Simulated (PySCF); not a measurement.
Gas-phase reaction: Sn(CH3)4 + 2 C + 2 Cl2 ⇌ SnH3Cl + 3 C2H3Cl

Energies from PySCF, thermal terms from the rigid-rotor harmonic-oscillator model, ideal gas at 1 bar. † marks an energy on the PBE0/def2-TZVP geometry and frequencies; other levels use their own. MP2 freezes the core. Open shells (unrestricted): C (multiplicity 3, electronic degeneracy 9); the rest are closed-shell singlets. Spin-orbit splitting is ignored; it lowers the true energy and changes the entropy of C. B3LYP is the form with VWN-RPA correlation. Sn: scalar-relativistic def2 core potential, no spin-orbit coupling. SnH3Cl: computed as isolated molecules; such fragments, hydroxides, amides, oligomers or adducts are transient or little studied in the gas. MP2 isn't extrapolated to the basis-set limit; its ΔH°(298 K) is -1419.2 kJ in def2-SVP and -1370.7 kJ in def2-TZVPP. The harmonic model lacks anharmonicity and excited electronic states, which grow with temperature; levels with a mode under 35 cm⁻¹ are left out. Internal rotation in Sn(CH3)4 is treated as a harmonic vibration of one conformer, which makes the entropy rough.

ΔH° and ΔS° at 298 K: B3LYP/def2-TZVP† -1380 kJ, -107 J/K; HF/def2-TZVP† -1071 kJ, -107 J/K; M06-2X/def2-TZVP† -1368 kJ, -107 J/K; MP2/def2-SVP† -1419 kJ, -107 J/K; PBE/def2-SVP -1502 kJ, -111 J/K; PBE/def2-TZVP† -1441 kJ, -107 J/K.

### Question
With the heat capacities included, give log10 K (1 bar) at 600, 1000, 1400, 1800, 2500 K from B3LYP/def2-TZVP†, HF/def2-TZVP†, M06-2X/def2-TZVP†, MP2/def2-SVP†, PBE/def2-SVP, PBE/def2-TZVP†.

### Answer
```csv
T (K),B3LYP/def2-TZVP†,HF/def2-TZVP†,M06-2X/def2-TZVP†,MP2/def2-SVP†,PBE/def2-SVP,PBE/def2-TZVP†
600,114.2,87.3,113.1,117.6,124.5,119.4
1000,65.6,49.5,65.0,67.6,71.8,68.8
1400,44.7,33.2,44.2,46.1,49.0,46.9
1800,33.0,24.1,32.7,34.2,36.4,34.8
2500,21.5,15.1,21.3,22.3,23.9,22.8
```
